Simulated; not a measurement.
**2H-ScBr2 monolayer in a perpendicular field**

What dipole does a perpendicular field induce in the 2H-ScBr2 monolayer, and does the gap follow? A positive field points along +c.

Method: plane-wave DFT, PBE-D3(BJ), built-in PAW (set soft_1); PAW set soft_1.

Report form: the programs' logs are mostly left out.

### 1. The starting structure

The cell holds 3 atoms: 2 Br and 1 Sc. Cell: a = 3.737 Å, b = 3.737 Å, c = 38.378 Å, α = 90.0°, β = 90.0°, γ = 120.0°. Vacuum lies along c.

As a file:

```cif
data_structure
_symmetry_space_group_name_H-M 'P 1'
_symmetry_Int_Tables_number 1
_cell_length_a 3.7369
_cell_length_b 3.7369
_cell_length_c 38.3782
_cell_angle_alpha 90.000
_cell_angle_beta 90.000
_cell_angle_gamma 120.000
_cell_volume 464.13
loop_
_atom_site_label
_atom_site_type_symbol
_atom_site_fract_x
_atom_site_fract_y
_atom_site_fract_z
_atom_site_occupancy
Br1 Br 0.33333 0.66667 0.45208 1
Sc2 Sc 0.00000 0.00000 0.50000 1
Br3 Br 0.33333 0.66667 0.54792 1
```

### 2. Relaxing the slab

The starting cell is a guess, so the in-plane lattice and the atoms are relaxed first, with the slab cut off from its images along the normal.

input.yaml reads:

```yaml
crystal:
  lattice:
    - [3.73692, 0.0, 0.0]
    - [-1.86846, 3.2362676519, 0.0]
    - [0.0, 0.0, 38.3782430418]
  atoms:
    - { symbol: Br, position: [0.3333333333, 0.6666666667, 0.452079059] }
    - { symbol: Sc, position: [0.0, 0.0, 0.5], spin: 1.0 }
    - { symbol: Br, position: [0.3333333333, 0.6666666667, 0.547920941] }
  periodic: [true, true, false]
magnetization:
  spin_polarized: true
kpoints:
  mp_grid: { grid: [12, 12, 1] }
hamiltonian:
  xc: pbe
  dispersion: d3bj
  pseudopotentials: { kind: paw, paw: { folder: soft_1 } }
scf:
  occupations: { method: fermi_dirac, width: 0.05 }
  convergence: { dr2_threshold: 1.0e-09 }
relax:
  f_tol: 0.004
  max_steps: 90
  cell: {}
output:
  write_potential: true
  write_density: true
  volumetric_format: npy
```

The run is started by

```sh
$ dft run input.yaml --threads 2 --pin off --max-ram 3072MiB --backend cpu --events-out ev --progress --plain --runs-dir out
```

The job ended after 1.8 min (2 threads of Arm Neoverse V1, shared host; peak memory 0.75 GiB; 3.5 min of CPU time).

Relaxation path:

```
step  energy less that of the first step (eV)  largest force component (eV/Å)  volume (Å³)
   1                                   0.0000                          0.7032       464.13
   2                                  -0.0435                          0.6351       458.27
   3                                  -0.1045                          0.0511       450.34
   4                                  -0.1090                          0.0200       444.49
   5                                  -0.1097                          0.0006       441.36
  6*                                  -0.1095                          0.0006       441.36
```

Relaxation steps marked * repeat the geometry before them on a plane-wave basis chosen anew for their cell, so energy and pressure can jump there.

The run keeps the 12 symmetry operations that it works with, so distortions that break them were not tested.

```
cell as run  before  after  change
      a (Å)   3.737  3.644  -2.5 %
      b (Å)   3.737  3.644  -2.5 %
```

The atoms that moved most (Å, along periodic axes as changes of fractional coordinates times the final cell, across vacuum about the mean position):

```
atom     dx     dy      dz  length
 Br3  0.000  0.000  -0.084   0.084
 Br1  0.000  0.000   0.084   0.084
```

The relaxed structure:

```cif
data_structure
_symmetry_space_group_name_H-M 'P 1'
_symmetry_Int_Tables_number 1
_cell_length_a 3.6441
_cell_length_b 3.6441
_cell_length_c 38.3782
_cell_angle_alpha 90.000
_cell_angle_beta 90.000
_cell_angle_gamma 120.000
_cell_volume 441.36
loop_
_atom_site_label
_atom_site_type_symbol
_atom_site_fract_x
_atom_site_fract_y
_atom_site_fract_z
_atom_site_occupancy
Br1 Br 0.33333 0.66667 0.45428 1
Sc2 Sc 0.00000 0.00000 0.50000 1
Br3 Br 0.33333 0.66667 0.54572 1
```

This step gave:

```
energy at zero smearing : -7707.5711 eV
total moment            : 0.9856 μB
site moments            : 0.006308, 0.5407, 0.006308 μB
```

Site moment by atom:

```
atom  site moment (μB)
 Br1             0.006
 Sc2             0.541
 Br3             0.006
```

The lattice constant a goes from 3.737 to 3.644 Å.

### 3. Atoms held, field 0

A sawtooth potential applies the field, turning back in the middle of the vacuum. With the dipole correction the typed value is the field outside the slab. The induced dipole is small, so the SCF threshold is tight.

The cell differs from the one that the last finished run ended in (c 38.378 → 21.509 Å).

input.yaml reads:

```yaml
crystal:
  lattice:
    - [3.6440703647, 0.0, 0.0]
    - [-1.8220351824, 3.155857509, 0.0]
    - [0.0, 0.0, 21.5094750554]
  atoms:
    - { symbol: Br, position: [0.3333333333, 0.6666666667, 0.4184202533], spin: 0.01 }
    - { symbol: Sc, position: [0.0, 0.0, 0.5], spin: 0.54 }
    - { symbol: Br, position: [0.3333333333, 0.6666666667, 0.5815797467], spin: 0.01 }
magnetization:
  spin_polarized: true
kpoints:
  mp_grid: { grid: [12, 12, 1] }
  band_path:
    path: [[0, 0, 0], [0.5, 0, 0], [0.33333333, 0.33333333, 0], [0, 0, 0]]
    npoints: 16
hamiltonian:
  xc: pbe
  dispersion: d3bj
  pseudopotentials: { kind: paw, paw: { folder: soft_1 } }
scf:
  occupations: { method: fermi_dirac, width: 0.02585 }
  convergence: { dr2_threshold: 1.0e-10 }
efield:
  axis: 3
  dipole_correction: true
  ramp_position: 0.97
  ramp_width: 0.06
  amplitude: 0
output:
  dos: { projected: true, e_range: [-6, 5] }
  write_potential: true
  write_density: true
  volumetric_format: npy
  elf: true
```

Elapsed: 20 s, on 2 threads; peak memory 0.52 GiB.

This step gave:

```
energy at zero smearing           : -7707.5725 eV
total moment                      : 0.9987 μB
site moments                      : 0.006483, 0.5478, 0.006483 μB
dipole along the normal           : 6.37e-6 e·Å
gap along the path                : 0.1871 eV
ionisation energy, upper face     : 3.951 eV
electron affinity, upper face     : 3.764 eV
gap, the smaller of path and mesh : 0.1871 eV
```

Running mean over a fixed 2.5 Å (it still follows the layers) of the planar mean; the ramp of the sawtooth is left out. Electron's electrostatic potential energy less the Fermi level against z:

z (Å), electron's electrostatic potential energy less the Fermi level (eV) and a bar from the least value:
```
      3.0       3.87 ##############################
      3.5       3.87 ##############################
      4.0       3.87 ##############################
      4.5       3.87 ##############################
      5.0       3.87 ##############################
      5.5       3.86 ##############################
      6.0       3.84 ##############################
      6.5       3.75 ##############################
      7.0       3.28 #############################
      7.5       1.51 ########################
      8.0      -1.17 #################
      8.5      -3.21 ############
      9.0      -4.85 ########
      9.5      -7.05 ##
     10.0      -7.99 
     10.5      -7.00 ###
     11.0      -6.98 ###
     11.5      -7.99 
     12.0      -7.09 ##
     12.5      -4.89 ########
     13.0      -3.24 ############
     13.5      -1.22 #################
     14.0       1.46 ########################
     14.5       3.27 ############################
     15.0       3.75 ##############################
     15.5       3.84 ##############################
     16.0       3.86 ##############################
     16.5       3.87 ##############################
     17.0       3.87 ##############################
     17.5       3.87 ##############################
     18.0       3.87 ##############################
     18.5       3.87 ##############################
```

The density of states has structure finer than the step of the table below, so its rows give means over 0.2 eV, whole bins alone (the curve runs from -6 to 1.17 eV). Peaks (eV: height): total -5.67: 7.11, -5.39: 7.92, -4.02: 23.0, -0.57: 3.29, 0.45: 3.52, 0.97: 4.61; up -5.94: 2.59, -5.75: 3.71, -5.67: 4.35, -5.50: 5.96, -4.04: 6.73, -0.57: 3.29, 0.97: 4.61; down -5.86: 3.58, -5.39: 7.19, -4.02: 18.2, 0.45: 3.52.

Table of density of states by energy, zero at the Fermi level of the run, which the smearing sets inside the gap; means over each step; values in states/eV a cell:

```
energy (eV)    total      up     down
       -5.8     4.62    1.91     2.70
       -5.6     4.50    2.59     1.91
       -5.4     5.48    2.19     3.28
       -5.2     1.67   0.857    0.817
       -5.0     2.00    1.02    0.982
       -4.8     2.30    1.17     1.14
       -4.6     2.91    1.50     1.41
       -4.4     4.02    2.11     1.92
       -4.2     5.53    2.84     2.69
       -4.0     9.89    4.36     5.53
       -3.8     4.22    1.97     2.25
       -3.6     1.95   0.732     1.22
       -3.4    0.780   0.338    0.442
       -3.2  0.00326       0  0.00326
       -3.0        0       0        0
       -2.8        0       0        0
       -2.6        0       0        0
       -2.4        0       0        0
       -2.2        0       0        0
       -2.0        0       0        0
       -1.8        0       0        0
       -1.6        0       0        0
       -1.4        0       0        0
       -1.2        0       0        0
       -1.0   0.0314  0.0314        0
       -0.8     1.12    1.12        0
       -0.6     1.94    1.94        0
       -0.4     1.20    1.20        0
       -0.2    0.735   0.735        0
        0.0   0.0385  0.0266   0.0119
        0.2     1.09       0     1.09
        0.4     1.99       0     1.99
        0.6     1.37       0     1.37
        0.8    0.646       0    0.646
        1.0     2.03    2.03  0.00395
```

Projected DOS per atom over height of the atomic layer and energy from the Fermi level. Layers: Br Sc Br from below.

Ten even steps from '_' (0.00 states/eV) to '@' (3.09 states/eV), each cell a mean:
```
__==__
__::__
__++__
__..__
__::__
__==__
__..__
______
______
______
______
______
______
______
::__::
@@..@@
@@..@@
==..==
--__--
::__::
##..##
**..**
```
Columns: height of the atomic layer (Å) from 9 to 12.5; rows upwards: energy from the Fermi level (eV) from -5.96 to 1.15.

Projected DOS per atom, spin up over height of the atomic layer and energy from the Fermi level. Layers: Br Sc Br from below.

Ten even steps from '0' (0.00 states/eV) to '9' (1.69 states/eV), each cell a mean:
```
080
000
000
000
040
080
020
000
000
000
000
000
000
000
101
717
919
414
303
202
616
515
```
Columns: height of the atomic layer (Å) from 9 to 12.5; rows upwards: energy from the Fermi level (eV) from -5.96 to 1.15.

Projected DOS per atom, spin down over height of the atomic layer and energy from the Fermi level. Layers: Br Sc Br from below.

Values in states/eV, 22 rows by 3 columns, each cell a mean:
```
0.00 0.02 0.00
0.03 0.88 0.03
0.04 1.55 0.04
0.01 0.27 0.01
0.00 0.00 0.00
0.00 0.00 0.00
0.00 0.00 0.00
0.00 0.00 0.00
0.00 0.00 0.00
0.00 0.00 0.00
0.00 0.00 0.00
0.00 0.00 0.00
0.00 0.00 0.00
0.04 0.01 0.04
0.46 0.10 0.46
1.67 0.25 1.67
1.40 0.26 1.40
0.70 0.15 0.70
0.50 0.09 0.50
0.51 0.12 0.51
1.17 0.29 1.17
1.09 0.34 1.09
```
Columns: height of the atomic layer (Å) from 9 to 12.5; rows upwards: energy from the Fermi level (eV) from -5.96 to 1.15.

Deep bands are left out, so band numbers here count from the lowest band kept and differ from the log's. The electronic bands at the labelled points (eV, zero at the Fermi level of the run, which the smearing sets inside the gap; # counts the bands kept):

```
  point  up #7  up #8  up #9  up #10  down #7  down #8  down #9  down #10
      Γ  -0.08   1.00   1.00    1.47     0.76     1.65     1.65      1.73
halfway  -0.55   1.12   1.26    1.54     0.42     1.78     1.79      1.93
      M  -0.92   1.71   1.75    1.92     0.10     2.19     2.44      2.48
halfway  -0.53   1.43   1.88    2.06     0.49     2.25     2.30      2.46
      K  -0.13   1.16   1.94    1.96     0.91     2.03     2.18      2.57
halfway  -0.53   1.01   1.50    1.61     0.47     1.65     1.86      2.21
      Γ  -0.08   1.00   1.00    1.47     0.76     1.65     1.65      1.73
```

Spin density in the ca plane at fractional y = 0.667, with atoms of Br within 0.2 Å of it.

Ten even steps from '0' (-0.007 e/Å³) to '9' (0.075 e/Å³), each cell a mean:
```
00000000000000000000112488421100000000000000
00000000000000000000112599521110000000000000
00000000000000000000112478421100000000000000
00000000000000000000011344311000000000000000
00000000000000000110000122100001100000000000
00000000000000001110000011000001110000000000
00000000000000001111000000000011110000000000
00000000000000001110000011000001110000000000
00000000000000000110001122110001100000000000
00000000000000000000011355311000000000000000
```
Columns run along c (16.0 Å, from fractional 0.09 to 0.83 of the cell), rows up along a (3.6 Å). Atoms in or near the plane, at fractional coordinates: Br at (0.42, 0.33), Br at (0.58, 0.33).

Electrostatic potential energy in the ca plane at fractional y = 0.667, with atoms of Br within 0.2 Å of it. With pseudopotentials it is smooth inside the atoms' cores, unlike the true potential.

Values in eV, 6 rows by 16 columns, each cell a mean:
```
  4   4   4   4   4   3   3   1  -5  -6   0   3   3   4   4   4
  4   4   4   4   4   3   2   0  -4  -5   0   2   3   4   4   4
  4   4   4   4   4   3  -5 -22  -3  -2 -18 -10   3   4   4   4
  4   4   4   4   4   3 -23 -53  -8  -2 -48 -34   2   4   4   4
  4   4   4   4   4   3 -18 -48  -6  -2 -42 -28   2   4   4   4
  4   4   4   4   4   3  -1  -9  -3  -3  -8  -4   3   4   4   4
```
Columns run along c (16.0 Å, from fractional 0.09 to 0.83 of the cell; values clipped at the 3rd and 97th percentile), rows up along a (3.6 Å). Atoms in or near the plane, at fractional coordinates: Br at (0.42, 0.33), Br at (0.58, 0.33).

Valence density in the ca plane at fractional y = 0.667, with atoms of Br within 0.2 Å of it. It is the smooth field of the valence electrons, not physical close to the nuclei.

Ten even steps from '0' (0.0 e/Å³) to '9' (1.1 e/Å³), each cell a mean:
```
00000000000000000000111111111110000000000000
00000000000000000000000122100000000000000000
00000000000000000001111111111110000000000000
00000000000000000124432111123442100000000000
00000000000000000269984211248996200000000000
00000000000000001497597211269579510000000000
00000000000000001593087311278039610000000000
00000000000000001498796211269789410000000000
00000000000000000258974111147885200000000000
00000000000000000023332111113332000000000000
```
Columns run along c (16.0 Å, from fractional 0.09 to 0.83 of the cell), rows up along a (3.6 Å). Atoms in or near the plane, at fractional coordinates: Br at (0.42, 0.33), Br at (0.58, 0.33).

The gap is 0.19 eV, with the valence edge 3.95 eV and the conduction edge 3.76 eV under the upper vacuum level.

### 4. Single point, field 0.1 V/Å

Changes to input.yaml since step 3:

```diff
@@ -26,7 +26,6 @@
   dipole_correction: true
-  ramp_position: 0.97
-  ramp_width: 0.06
-  amplitude: 0
+  ramp_position: 0.9489
+  ramp_width: 0.1023
+  amplitude: 0.1
 output:
-  dos: { projected: true, e_range: [-6, 5] }
   write_potential: true
@@ -34,2 +33 @@
   volumetric_format: npy
-  elf: true
```

Run time: 22 s. Hardware: 2 threads; peak memory 0.53 GiB.

The dipole is 0.0324 e·Å, and the gap 0.187 eV.

### 5. Atoms held, field -0.1 V/Å

Changes to input.yaml since step 4:

```diff
@@ -28,3 +28,3 @@
   ramp_width: 0.1023
-  amplitude: 0.1
+  amplitude: -0.1
 output:
```

Run time: 23 s. Hardware: 2 threads; peak memory 0.53 GiB.

The dipole is -0.0324 e·Å, and the gap 0.187 eV.

### 6. Response, atoms held

This step: plane-wave DFT, PBE-D3(BJ), built-in PAW (set soft_1); response to a field along the normal, atoms held; PAW set soft_1.

The dipoles give the slope, and the difference of two potentials shows where the field is screened.

Numbers from this step:

```yaml
equivalent_conductor_thickness_p_eps_0ae: 5.100 Å
distance_between_the_outer_atoms: 3.509 Å
```

Table of dipole of the cell by applied field:

```
applied field (V/Å)  dipole of the cell (e·Å)
            -0.1000                   -0.0324
             0.0000                    6.4e-6
             0.1000                    0.0324
```

The total moment stays at 0.999 μB for applied field from -0.1 to 0.1 V/Å.

Local field over the applied field, running mean. From the potentials at -0.1 and 0.1 V/Å; running mean over 2.5 Å. The local field over applied field by z:

```
z (Å)  local field over applied field
  4.5                           0.999
  5.0                           0.997
  5.5                           0.991
  6.0                           0.974
  6.5                           0.929
  7.0                           0.831
  7.5                           0.679
  8.0                           0.506
  8.5                           0.335
  9.0                           0.209
  9.5                           0.152
 10.0                           0.149
 10.5                           0.156
 11.0                           0.156
 11.5                           0.149
 12.0                           0.151
 12.5                           0.207
 13.0                           0.332
 13.5                           0.503
 14.0                           0.676
 14.5                           0.829
 15.0                           0.928
 15.5                           0.974
 16.0                           0.991
 16.5                           0.997
 17.0                           0.999
```

Electrons, planar mean, per unit field. The induced electron density by z:

z (Å), induced electron density (e/Å³ per V/Å) and a bar from the least value:
```
      4.5    0.00000 ###############
      5.0    0.00001 ###############
      5.5    0.00004 ###############
      6.0    0.00011 ###############
      6.5    0.00033 ################
      7.0    0.00093 ###################
      7.5    0.00225 ########################
      8.0    0.00362 ##############################
      8.5    0.00212 ########################
      9.0    0.00090 ###################
      9.5   -0.00008 ###############
     10.0   -0.00156 #########
     10.5   -0.00009 ###############
     11.0    0.00007 ###############
     11.5    0.00157 ######################
     12.0    0.00012 ################
     12.5   -0.00090 ###########
     13.0   -0.00207 ######
     13.5   -0.00363 
     14.0   -0.00229 ######
     14.5   -0.00094 ###########
     15.0   -0.00034 ##############
     15.5   -0.00011 ###############
     16.0   -0.00004 ###############
     16.5   -0.00001 ###############
     17.0    0.00000 ###############
```

By hand: between -0.1 and 0.1 V/Å the dipole changes by 0.06482 e·Å, a slope of 0.3241 e·Å²/V. A perfect conductor of thickness t has p = ε₀AEt, so t = 180.95 × 0.3241 / 11.500 = 5.10 Å (e/ε₀ = 180.95 V·Å, A in Å²).

The induced dipole is that of a conductor 5.10 Å thick.

### 7. Outcome

```
gap without field                          : 0.187 eV
ionisation energy, upper face              : 3.95 eV
electron affinity, upper face              : 3.76 eV
equivalent conductor thickness, atoms held : 5.10 Å
```

What this shows: The induced dipole equals that of a perfect conductor 5.10 Å thick, while the outer atoms lie 3.51 Å apart; an out-of-plane ε follows only once a thickness t is chosen, by 1 − 1/ε = 5.10 Å / t. The gap stays within 0.01 eV of 0.19 eV over the fields run, up to 0.1 V/Å in size. Semilocal functionals give gaps that are too small, and excitons are not included. The magnetic order is the one reached from the typed start; other orders were not compared. Spin-orbit coupling is left out.

[Logs are printed without paths, hosts, clocks, repeated set-up lines and the standing remarks that a program may print on its own settings, such as how far it seeks lower states.]

[Hosts, paths, dates, database ids (printed as entryN), source tags and the programs' standing remarks are cut or masked in the printed files.]

[Maps of the electrostatic potential energy from the program leave out the sawtooth potential of an applied field or a dipole correction, so their vacuum need not be flat; planar profiles and work functions include it.]
